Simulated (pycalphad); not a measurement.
Source of the numbers: pycalphad with the COST 507 light-alloy database (1999); pressure 1 atm. The database dates from 1999; later assessments differ in places, in temperatures and in the compounds included.

Question: How does the equilibrium phase assembly of Al-6.239Sn (wt.%) change on cooling from 1100 K to 380 K?

Answer: 
| T (K) | phases above | phases below |
|---|---|---|
| 924.3 | liquid | fcc + liquid |
| 502.4 | fcc + liquid | bct (Sn) + fcc |
Changes were sought between steps of 40 K, so a narrower field can be missed.
